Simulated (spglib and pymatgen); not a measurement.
## La5Pb3Se in P6₃/mcm

Space group P6₃/mcm (No. 193); a = b = 9.7100 Å, c = 7.2356 Å, α = β = 90.00°, γ = 120.00°

| atom | site | symmetry | x | y | z |
|---|---|---|---|---|---|
| La | 6g | m2m | 0.2504 | 0.2504 | 0.2500 |
| La | 4d | 3.2 | 0.3333 | 0.6667 | 0.0000 |
| Pb | 6g | m2m | 0.6060 | 0.6060 | 0.2500 |
| Se | 2b | -3.m | 0.0000 | 0.0000 | 0.0000 |

**Question.** What layers does a cut along (100) meet, and what is the surface unit cell?

**Answer.** Surface mesh 7.236 Å × 9.710 Å, angle 90.0°, area 70.26 Å². The stacking repeats (up to a lateral shift) every 8.409 Å. Layers (atoms within 0.1 Å grouped), per mesh:

```json
[
 {"layer": "1", "height (Å)": "0.00", "atoms": "La2", "gap to next (Å)": "0.70"},
 {"layer": "2", "height (Å)": "0.70", "atoms": "La2", "gap to next (Å)": "0.51"},
 {"layer": "3", "height (Å)": "1.21", "atoms": "Pb2", "gap to next (Å)": "1.78"},
 {"layer": "4", "height (Å)": "2.99", "atoms": "Pb2", "gap to next (Å)": "0.51"},
 {"layer": "5", "height (Å)": "3.50", "atoms": "La2", "gap to next (Å)": "0.70"},
 {"layer": "6", "height (Å)": "4.20", "atoms": "La2", "gap to next (Å)": "2.11"},
 {"layer": "7", "height (Å)": "6.30", "atoms": "La2 Pb2 Se2", "gap to next (Å)": "2.11"}
]
```

Structure: Materials Project mp-1188274, relaxed with DFT. By spglib and pymatgen, symprec 0.01 Å.
